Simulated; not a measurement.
# 1T-SbTeBr monolayer in a perpendicular field, part 2 of 2

What dipole does a perpendicular field induce in the 1T-SbTeBr monolayer, and does the gap follow? A positive field points along +c.

Plane-wave DFT, PBE-D3(BJ), built-in PAW.

So far. Step 2 (Relaxation): The lattice constant a goes from 4.197 to 4.167 Å.

**3. Single point, field 0**

A sawtooth potential applies the field, turning back in the middle of the vacuum. With the dipole correction the typed value is the field outside the slab. The induced dipole is small, so the SCF threshold is tight.

The cell differs from the one that the last finished run ended in (c 37.012 → 21.550 Å).

The input, input.yaml:

```yaml
crystal:
  lattice:
    - [4.1665766127, 0.0, 0.0]
    - [-2.0832883064, 3.6083611934, 0.0]
    - [0.0, 0.0, 21.550292208]
  atoms:
    - { symbol: Br, position: [0.6666666667, 0.3333333333, 0.4176277478] }
    - { symbol: Sb, position: [0.0, 0.0, 0.5015043445] }
    - { symbol: Te, position: [0.3333333333, 0.6666666667, 0.5823722522] }
kpoints:
  mp_grid: { grid: [12, 12, 1] }
  band_path:
    path: [[0, 0, 0], [0.5, 0, 0], [0.33333333, 0.33333333, 0], [0, 0, 0]]
    npoints: 16
hamiltonian:
  xc: pbe
  dispersion: d3bj
scf:
  occupations: { method: fermi_dirac, width: 0.02585 }
  convergence: { dr2_threshold: 1.0e-10 }
efield:
  axis: 3
  dipole_correction: true
  ramp_position: 0.97
  ramp_width: 0.06
  amplitude: 0
output:
  dos: { projected: true, e_range: [-6, 5] }
  write_potential: true
  write_density: true
  volumetric_format: npy
  elf: true
```

The run is started by

```bash
dft run input.yaml --threads 2 --pin off --max-ram 3072MiB --backend cpu --events-out ev --progress --plain --runs-dir out
```

Numbers of over 12 decimals in the logs are rounded to 6 here.

The program printed:

```text
[...]
Crystal: 3 atoms, lattice volume = 323.998 Å³
Basis set: ecut = 420 eV, 6235 PW (Γ)
Bands: 23, of which v1, the nominal top of the filled ones, is band 19 counted from 1 (18 counted from 0)
Symmetry: 6 space group operations
[...]
k-points: 19 of 144 (time reversal used)
[...]
SCF iter   1: F=—  HF=-16249.505215 eV  |F-HF|=—  |Δ(HF+E_count)|=         —  Δρ=1.64e-3  dr2=1.27e-1  ethr=1.77e-3  p=0.117 e·Å  D=6.55e-2 V/Å  ΔV_dip=-1.41 eV  dr2_dipole=3.91e-2  V_vac-E_F(+/−)=4.24/5.65 eV  ⟨swp⟩=11.1  Hψ=2699  notcnv=0
efield: sawtooth ramp at fractional position 0.9700 (set: `efield.ramp_position`, or a place that a band, a saddle search or an elastic batch's reference lends), width 0.0600; the density the first Hamiltonian is built on has a dipole p = 0.117 e·Å; the dipole correction subtracts the counter field D = 6.55e-2 V/Å, which shifts the + side's vacuum level by -1.41 eV against the − side's; the planar-averaged density in the ramp window peaks in size at 4.0e-6 e/Å³
[...]
SCF iter   2: F=—  HF=-16249.557423 eV  |F-HF|=—  |Δ(HF+E_count)|=   5.22e-2  Δρ=4.20e-3  dr2=6.31e-1  ethr=3.34e-4  p=0.023 e·Å  D=1.27e-2 V/Å  ΔV_dip=-0.27 eV  dr2_dipole=1.63e-1  V_vac-E_F(+/−)=4.86/5.14 eV  ⟨swp⟩=4.2  Hψ=1006  notcnv=0  recentre
[...]
SCF iter  11: F=-16249.494519 eV  HF=-16249.494519 eV  |F-HF|=1.82e-11  |Δ(HF+E_count)|=  9.09e-12  Δρ=5.41e-8  dr2=2.68e-11  ethr=1.00e-12  p=0.078 e·Å  D=4.36e-2 V/Å  ΔV_dip=-0.94 eV  dr2_dipole=3.07e-12  V_vac-E_F(+/−)=4.53/5.47 eV  ⟨swp⟩=3.5  Hψ=1096  notcnv=0
SCF 1 converged in 11 iterations: F = -16249.494519 eV  dr2 = 2.68e-11
[...]
NSCF: frozen V_eff on 49 k-points
efield: sawtooth ramp at fractional position 0.9700 (kept from the solve that this one continues, or follows in the run), width 0.0600; the density the first Hamiltonian is built on has a dipole p = 0.078 e·Å; the dipole correction subtracts the counter field D = 4.36e-2 V/Å, which shifts the + side's vacuum level by -0.94 eV against the − side's; the planar-averaged density in the ramp window peaks in size at 2.1e-6 e/Å³
[...]
SCF converged after 11 iterations
Free energy (F): -16249.494519 eV
[...]
Internal energy: -16249.494519 eV  (E = F + TS)
E sigma→0 (E₀):  -16249.494519 eV
Fermi energy:    -1.351210 eV
Dipole field:    D = 0.043595 V/Å  (p = 0.078057 e·Å, saw-weighted, corrected)
Work function:   Φ+ = 4.5270 eV   Φ− = 5.4665 eV
Levels:          The Fermi level and band energies are counted from a zero that moves with the ramp; work functions are not
[...]
--- Band table (eV; the first three rows and the last of 19) ---
  k-point 0: bands = [... 15 lower, -3.8840, -2.6778, -2.6778, -2.5579, -0.6541, 0.1249, 0.1249, 2.6939]
  k-point 1: bands = [... 15 lower, -3.9689, -3.1797, -2.7324, -2.2645, -0.3074, 0.1328, 0.2419, 2.7827]
  k-point 2: bands = [... 15 lower, -4.1833, -3.6392, -2.8629, -2.1328, -0.2515, 0.5094, 0.7414, 2.9970]
  k-point 18: bands = [... 15 lower, -5.6684, -3.8723, -3.5335, -2.5725, 0.4496, 1.3535, 1.5411, 4.9095]
```

Run time: 14 s. Hardware: 2 threads of Intel Xeon Platinum 8259CL at 2.50GHz (Skylake/Cascade Lake), shared host; peak memory 0.67 GiB.

Reading the cycles: dr2 is the Hartree energy of the density residual (eV), the measure of convergence; HF is the Harris–Foulkes estimate of the energy, which meets the free energy F at convergence.

This step gave:

| Property | Result |
| --- | --- |
| gap on the k-mesh | 1.459 eV |
| dipole along the normal | 0.07806 e·Å |
| gap along the path | 1.436 eV |
| smallest direct gap along the path | 1.876 eV |
| step between the vacuum levels | -0.9395 eV |
| ionisation energy, upper face | 5.266 eV |
| electron affinity, upper face | 3.830 eV |
| ionisation energy, lower face | 6.205 eV |
| gap, the smaller of path and mesh | 1.436 eV |

Running mean over a fixed 2.7 Å (it still follows the layers) of the planar mean; the ramp of the sawtooth is left out. Electron's electrostatic potential energy less the Fermi level against z:

```
z (Å)  electron's electrostatic potential energy less the Fermi level (eV)
  3.0                                                                 5.47
  3.5                                                                 5.47
  4.0                                                                 5.47
  4.5                                                                 5.47
  5.0                                                                 5.47
  5.5                                                                 5.46
  6.0                                                                 5.44
  6.5                                                                 5.35
  7.0                                                                 4.88
  7.5                                                                 3.25
  8.0                                                                 1.10
  8.5                                                               -0.393
  9.0                                                                -1.84
  9.5                                                                -3.56
 10.0                                                                -4.48
 10.5                                                                -4.18
 11.0                                                                -3.70
 11.5                                                                -3.27
 12.0                                                                -2.66
 12.5                                                                -1.32
 13.0                                                                0.246
 13.5                                                                 1.70
 14.0                                                                 2.53
 14.5                                                                 3.42
 15.0                                                                 4.22
 15.5                                                                 4.45
 16.0                                                                 4.51
 16.5                                                                 4.52
 17.0                                                                 4.53
 17.5                                                                 4.53
 18.0                                                                 4.53
 18.5                                                                 4.53
```

The density of states has structure finer than the step of the table below, so its rows give means over 0.25 eV, whole bins alone (the curve runs from -6 to 2.68 eV). Peaks (eV: height): -4.760: 6.85, -2.530: 11.1, -2.330: 27.2, -2.170: 10.3, -1.200: 6.82, 2.240: 8.45, 2.570: 9.07.

The density of states by energy, zero at the Fermi level of the run, which the smearing sets inside the gap; means over each step:

```
energy (eV)  density of states (states/eV a cell)
      -5.25                                     0
      -5.00                                  1.69
      -4.75                                  2.75
      -4.50                                  2.09
      -4.25                                  2.10
      -4.00                                  2.65
      -3.75                                  4.09
      -3.50                                  3.37
      -3.25                                  2.21
      -3.00                                  2.00
      -2.75                                  1.29
      -2.50                                  3.82
      -2.25                                  6.63
      -2.00                                  4.43
      -1.75                                  2.02
      -1.50                                  2.22
      -1.25                                  2.93
      -1.00                                  2.14
      -0.75                                  1.39
      -0.50                                     0
      -0.25                                     0
       0.00                                     0
       0.25                                     0
       0.50                                     0
       0.75                                0.0443
       1.00                                 0.327
       1.25                                  1.70
       1.50                                  3.07
       1.75                                  4.03
       2.00                                  1.98
       2.25                                  4.54
       2.50                                  5.12
```

Projected DOS per atom over height of the atomic layer and energy from the Fermi level. Layers: Br Sb Te from below.

Ten even steps from '_' (0.00 states/eV) to '@' (2.57 states/eV), each cell a mean:
```
::@@**
..**--
..%%==
__==::
______
______
______
______
____..
--::==
::..==
--..++
@@__@@
==__::
==....
**--::
**==::
----::
::::::
..::..
______
______
```
Columns: height of the atomic layer (Å) from 9 to 12.6; rows upwards: energy from the Fermi level (eV) from -5.96 to 2.68.

The electronic bands at the labelled points (eV, zero at the Fermi level of the run, which the smearing sets inside the gap):

```
  point  band 16  band 17  band 18  band 19  band 20  band 21  band 22  band 23
      Γ    -2.53    -1.33    -1.33    -1.21     0.70     1.48     1.48     4.05
halfway    -3.09    -2.36    -1.66    -1.02     1.21     2.12     2.53     4.52
      M    -3.53    -2.33    -1.92    -1.75     1.47     2.39     2.42     4.09
halfway    -3.83    -2.41    -2.20    -1.31     1.95     2.31     2.63     4.65
      K    -4.32    -2.52    -2.18    -1.22     1.80     2.70     2.89     6.26
halfway    -3.09    -2.33    -2.05    -0.84     1.67     1.95     2.63     4.72
      Γ    -2.53    -1.33    -1.33    -1.21     0.70     1.48     1.48     4.05
```

The electronic bands as a text plot (rows in eV, shown from -5.1 to 4.0 only):

```
    3.9 |+                                                      +
    3.5 |
    3.1 |
    2.7 |          +++++        +++++++++++++++++++++++
    2.3 |       +++ +++++++++++++++++          ++++    +++
    2.0 |      +++++             ++++++++++++++++  ++++   +++
    1.6 |++++++       +++++++++++                ++++++++++++++++
    1.2 |   ++++++++++                                    +++++
    0.8 |+++                                                   ++
    0.4 |
    0.0 |
   -0.3 |
   -0.7 |   *******                                 *********
   -1.1 |***       **               ****************         ****
   -1.5 |*********** *****     *****                      *******
   -1.9 |  **       ************                      ****  ***
   -2.2 |    ***********************************************
   -2.6 |*******                    ****************      *******
   -3.0 |************                               *************
   -3.4 |    *** **************                 ****     ***
   -3.8 |       ***   ***************        ***      ***
   -4.1 |          *              ***********    *****
   -4.5 |           **               **************
   -4.9 |             ***********************
         Γ                   M           K                      Γ
```

ELF in the ca plane at fractional y = 0.000, with atoms of Sb within 0.2 Å of it. It is the smooth field of the valence electrons, not physical close to the nuclei.

Ten even steps from '0' (0.00) to '9' (0.78), each cell a mean:
```
00000000000000000000155200143210000000000000
00000000000000000001135433444322100000000000
00000000000000001234323444455555421000000000
00000000000000013578753234467788753100000000
00000000000000024799984112467788875210000000
00000000000000125799985111367788975210000000
00000000000000024689863222467788864200000000
00000000000000002456533344556776542100000000
00000000000000000112124544444443210000000000
00000000000000000000145311243211000000000000
00000000000000000000255200133200000000000000
```
Columns run along c (16.0 Å, from fractional 0.09 to 0.83 of the cell), rows up along a (4.2 Å). Atoms in or near the plane, at fractional coordinates: Sb at (0.50, 0.00).

Electrostatic potential energy in the ca plane at fractional y = 0.000, with atoms of Sb within 0.2 Å of it. With pseudopotentials it is smooth inside the atoms' cores, unlike the true potential.

Ten even steps from '0' (-27 eV) to '9' (4 eV), each cell a mean:
```
99999999999999997300001689999999999999999999
99999999999999998510004789999999999999999999
99999999999999998764457888999999999999999999
99999999999999999887788888899999999999999999
99999999999999888998888777889999999999999999
99999999999999888999988767789999999999999999
99999999999999888988888877889999999999999999
99999999999999998876677888899999999999999999
99999999999999998631126789999999999999999999
99999999999999997400002689999999999999999999
99999999999999997200001689999999999999999999
```
Columns run along c (16.0 Å, from fractional 0.17 to 0.91 of the cell; values clipped at the 3rd and 97th percentile), rows up along a (4.2 Å). Atoms in or near the plane, at fractional coordinates: Sb at (0.50, 0.00).

Valence density in the ca plane at fractional y = 0.000, with atoms of Sb within 0.2 Å of it. It is the smooth field of the valence electrons, not physical close to the nuclei.

Ten steps, logarithmic in the rise over the least value, from '0' (0 e/Å³) to '9' (18 e/Å³), each cell a mean:
```
00000000000000001358973100000000000000000000
00000000000000001235542110000000000000000000
00000000000000001122221111000000000000000000
00000000000000111111111111100000000000000000
00000000000001111100011121110000000000000000
00000000000001121100011122110000000000000000
00000000000001111110111111100000000000000000
00000000000000111111211111100000000000000000
00000000000000001123432110000000000000000000
00000000000000001247753110000000000000000000
00000000000000001369973100000000000000000000
```
Columns run along c (16.0 Å, from fractional 0.17 to 0.91 of the cell), rows up along a (4.2 Å). Atoms in or near the plane, at fractional coordinates: Sb at (0.50, 0.00).

The gap is 1.44 eV, with the valence edge 5.27 eV and the conduction edge 3.83 eV under the upper vacuum level. Spin-orbit coupling, left out in this run, matters for the bands of elements this heavy.

**4. Atoms held, field 0.1 V/Å**

Edit input.yaml of step 3 so:

```diff
@@ -25,5 +25,4 @@
   ramp_width: 0.06
-  amplitude: 0
+  amplitude: 0.1
 output:
-  dos: { projected: true, e_range: [-6, 5] }
   write_potential: true
@@ -31,2 +30 @@
   volumetric_format: npy
-  elf: true
```

The program printed:

```text
[...]
Crystal: 3 atoms, lattice volume = 323.998 Å³
Basis set: ecut = 420 eV, 6235 PW (Γ)
Bands: 23, of which v1, the nominal top of the filled ones, is band 19 counted from 1 (18 counted from 0)
Symmetry: 6 space group operations
[...]
k-points: 19 of 144 (time reversal used)
[...]
--- Band table (eV; the first three rows and the last of 19) ---
  k-point 0: bands = [... 15 lower, -3.8779, -2.6594, -2.6594, -2.5357, -0.6375, 0.1423, 0.1423, 2.9172]
  k-point 1: bands = [... 15 lower, -3.9621, -3.1593, -2.7147, -2.2471, -0.2897, 0.1507, 0.2594, 3.0084]
  k-point 2: bands = [... 15 lower, -4.1751, -3.6210, -2.8467, -2.1164, -0.2342, 0.5271, 0.7620, 3.2012]
  k-point 18: bands = [... 15 lower, -5.6567, -3.8648, -3.5157, -2.5590, 0.4686, 1.3750, 1.5625, 4.9542]
[key lines of the parts left out:]
SCF converged after 12 iterations
Free energy (F): -16249.504668 eV
Fermi energy:    -1.334775 eV
Dipole field:    D = 0.069767 V/Å  (p = 0.124919 e·Å, saw-weighted, corrected)
```

Wall time 14 s (2 threads); peak memory 0.59 GiB.

The dipole is 0.125 e·Å, 0.0469 e·Å from its value without field, and the gap 1.436 eV.

**5. Atoms held, field -0.1 V/Å**

Edit input.yaml of step 4 so:

```diff
@@ -25,3 +25,3 @@
   ramp_width: 0.06
-  amplitude: 0.1
+  amplitude: -0.1
 output:
```

The program printed:

```text
[...]
Crystal: 3 atoms, lattice volume = 323.998 Å³
Basis set: ecut = 420 eV, 6235 PW (Γ)
Bands: 23, of which v1, the nominal top of the filled ones, is band 19 counted from 1 (18 counted from 0)
Symmetry: 6 space group operations
[...]
k-points: 19 of 144 (time reversal used)
[...]
--- Band table (eV; the first three rows and the last of 19) ---
  k-point 0: bands = [... 15 lower, -3.8911, -2.6972, -2.6972, -2.5810, -0.6718, 0.1066, 0.1066, 2.4366]
  k-point 1: bands = [... 15 lower, -3.9767, -3.2010, -2.7510, -2.2830, -0.3261, 0.1139, 0.2235, 2.5246]
  k-point 2: bands = [... 15 lower, -4.1925, -3.6583, -2.8799, -2.1501, -0.2701, 0.4908, 0.7196, 2.7538]
  k-point 18: bands = [... 15 lower, -5.6812, -3.8809, -3.5522, -2.5870, 0.4295, 1.3308, 1.5186, 4.8577]
[key lines of the parts left out:]
SCF converged after 12 iterations
Free energy (F): -16249.489058 eV
Fermi energy:    -1.368633 eV
Dipole field:    D = 0.017391 V/Å  (p = 0.031140 e·Å, saw-weighted, corrected)
```

Run time: 14 s. Hardware: 2 threads; peak memory 0.61 GiB; 28 s of CPU time.

The dipole is 0.0311 e·Å, -0.0469 e·Å from its value without field, and the gap 1.435 eV.

**6. Response, atoms held**

This step: plane-wave DFT, PBE-D3(BJ), built-in PAW; response to a field along the normal, atoms held.

The dipoles give the slope, and the difference of two potentials shows where the field is screened.

Numbers from this step:

| Quantity | Value |
| --- | --- |
| equivalent conductor thickness p/(ε₀AE) | 5.643 Å |
| distance between the outer atoms | 3.550 Å |

Dipole of the cell against applied field:

```csv
applied field (V/Å),dipole of the cell (e·Å)
-0.1000,0.0311
0.0000,0.0781
0.1000,0.125
```

Local field over the applied field, running mean. From the potentials at -0.1 and 0.1 V/Å; running mean over 2.5 Å. The local field over applied field by z:

| z (Å) | local field over applied field |
| --- | --- |
| 4.5 | 0.999 |
| 5.0 | 0.998 |
| 5.5 | 0.993 |
| 6.0 | 0.978 |
| 6.5 | 0.938 |
| 7.0 | 0.850 |
| 7.5 | 0.709 |
| 8.0 | 0.543 |
| 8.5 | 0.373 |
| 9.0 | 0.224 |
| 9.5 | 0.125 |
| 10.0 | 0.0721 |
| 10.5 | 0.0396 |
| 11.0 | 0.0241 |
| 11.5 | 0.0209 |
| 12.0 | 0.0366 |
| 12.5 | 0.0975 |
| 13.0 | 0.225 |
| 13.5 | 0.390 |
| 14.0 | 0.568 |
| 14.5 | 0.735 |
| 15.0 | 0.866 |
| 15.5 | 0.943 |
| 16.0 | 0.978 |
| 16.5 | 0.992 |
| 17.0 | 0.997 |
| 17.5 | 0.999 |

Electrons, planar mean, per unit field. Table of induced electron density by z:

z (Å), induced electron density (e/Å³ per V/Å) and a bar from the least value:
```
      4.5    0.00000 ##############
      5.0    0.00001 ##############
      5.5    0.00003 ##############
      6.0    0.00009 ###############
      6.5    0.00029 ################
      7.0    0.00083 ##################
      7.5    0.00202 ########################
      8.0    0.00334 ##############################
      8.5    0.00229 #########################
      9.0    0.00104 ###################
      9.5    0.00056 #################
     10.0   -0.00010 ##############
     10.5    0.00000 ##############
     11.0    0.00070 ##################
     11.5    0.00021 ###############
     12.0   -0.00039 #############
     12.5   -0.00071 ###########
     13.0   -0.00142 ########
     13.5   -0.00306 
     14.0   -0.00297 
     14.5   -0.00164 #######
     15.0   -0.00072 ###########
     15.5   -0.00028 #############
     16.0   -0.00011 ##############
     16.5   -0.00004 ##############
     17.0   -0.00001 ##############
     17.5    0.00000 ##############
```

The smaller of the gaps on the path and on the k-mesh, counted as 0 under 0.03 eV. The gap stays at 1.44 eV for applied field from -0.1 to 0.1 V/Å.

By hand: between -0.1 and 0.1 V/Å the dipole changes by 0.09378 e·Å, a slope of 0.4689 e·Å²/V. A perfect conductor of thickness t has p = ε₀AEt, so t = 180.95 × 0.4689 / 15.035 = 5.64 Å (e/ε₀ = 180.95 V·Å, A in Å²).

The induced dipole is that of a conductor 5.64 Å thick.

**7. Outcome**

| Property | Result |
| --- | --- |
| gap without field | 1.44 eV |
| ionisation energy, upper face | 5.27 eV |
| electron affinity, upper face | 3.83 eV |
| step between the vacuum levels | -0.939 eV |
| equivalent conductor thickness, atoms held | 5.64 Å |

The induced dipole equals that of a perfect conductor 5.64 Å thick, while the outer atoms lie 3.55 Å apart; an out-of-plane ε follows only once a thickness t is chosen, by 1 − 1/ε = 5.64 Å / t. The two faces differ: the vacuum level above lies 0.94 eV lower than the one below. The gap stays within 0.01 eV of 1.44 eV over the fields run, up to 0.1 V/Å in size. Semilocal functionals give gaps that are too small, and excitons are not included. Spin-orbit coupling is left out, which matters for the bands of elements this heavy.

[Logs are printed without paths, hosts, clocks, repeated set-up lines and the standing remarks that a program may print on its own settings, such as how far it seeks lower states.]

[Hosts, paths, dates, database ids (printed as entryN), source tags and the programs' standing remarks are cut or masked in the printed files.]

[Maps of the electrostatic potential energy from the program leave out the sawtooth potential of an applied field or a dipole correction, so their vacuum need not be flat; planar profiles and work functions include it.]

[The density of states shown here was stored with 400 of the rows of the run's finer table, so its peaks can read low, often by over a quarter, or be missed, and its means over a window can be off by a tenth or more.]
